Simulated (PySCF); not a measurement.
# From computed data to an observable: chemical shift, span and skew from a shielding tensor

F3Si, SMILES F[Si](F)F (connectivity only; charge and spin as stated), charge +1, multiplicity 1. Atoms are numbered in the order given.

```xyz
4

F      1.5248     0.0000     0.0000
Si     0.0000     0.0000     0.0000
F     -0.7624     1.3206     0.0000
F     -0.7624    -1.3206     0.0000
```
Charge +1, spin multiplicity 1.

The structure is a stationary point at TPSSh-D3(BJ)/def2-TZVP. The spin state was assumed, not searched. The isomer is the one that the SMILES or the coordinates give; other isomers of the formula were not compared.

GIAO shieldings from HF/pcSseg-2 in PySCF, non-relativistic, no solvent. The symmetric part of the tensor of F1 has the principal values 298.9, 317.7, 446.4 ppm. The same nucleus in CFCl3 has σ = 237.3 ppm at this level (PySCF, at its B3LYP-D3(BJ)/def2-TZVP geometry).

Task: Work out the isotropic shielding, the ¹⁹F shift against CFCl3, the span and the skew.

Result: 
σ(iso) = (σ11 + σ22 + σ33)/3 = 354.3 ppm. δ = σ(ref) − σ(iso) = 237.3 − (354.3) = -117.0 ppm.
Span Ω = σ33 − σ11 = 147.5 ppm. Skew κ = 3(σ(iso) − σ22)/Ω = 0.75. Tumbling in solution averages the tensor to δ; in a static solid the shielding alone would spread this spin-1/2 line over Ω.
